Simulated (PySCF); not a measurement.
Gas-phase reaction: Ga2O + NH3 → GaNH2 + GaOH

Energies from PySCF, thermal terms from the rigid-rotor harmonic-oscillator model, ideal gas at 1 bar. † marks an energy on the PBE0/def2-TZVP geometry and frequencies. MP2 and CCSD(T) freeze the core. All species are closed-shell singlets. Ga: all electrons, no relativistic terms. GaNH2, GaOH: computed as isolated molecules; such fragments, hydroxides, amides, oligomers or adducts are transient or little studied in the gas. MP2 isn't extrapolated to the basis-set limit. CCSD(T) isn't extrapolated to the basis-set limit.

```json
[
 {"level": "CCSD(T)/def2-SVP†", "ΔH°(298 K), kJ": "?"},
 {"level": "CCSD(T)/def2-TZVPP†", "ΔH°(298 K), kJ": "84"},
 {"level": "M06-2X/def2-TZVP†", "ΔH°(298 K), kJ": "79"},
 {"level": "MP2/def2-SVP†", "ΔH°(298 K), kJ": "?"},
 {"level": "MP2/def2-TZVPP†", "ΔH°(298 K), kJ": "90"},
 {"level": "PBE0/def2-QZVP†", "ΔH°(298 K), kJ": "76"},
 {"level": "PBE0/def2-SVP†", "ΔH°(298 K), kJ": "?"},
 {"level": "r2SCAN/def2-TZVP†", "ΔH°(298 K), kJ": "83"},
 {"level": "LDA/def2-TZVP†", "ΔH°(298 K), kJ": "?"},
 {"level": "ωB97X-V/def2-TZVP†", "ΔH°(298 K), kJ": "83"}
]
```

Problem. Some entries are withheld; supply them.

Solution. 
- CCSD(T)/def2-SVP†, ΔH°(298 K), kJ: 94
- MP2/def2-SVP†, ΔH°(298 K), kJ: 100
- PBE0/def2-SVP†, ΔH°(298 K), kJ: 81
- LDA/def2-TZVP†, ΔH°(298 K), kJ: 77
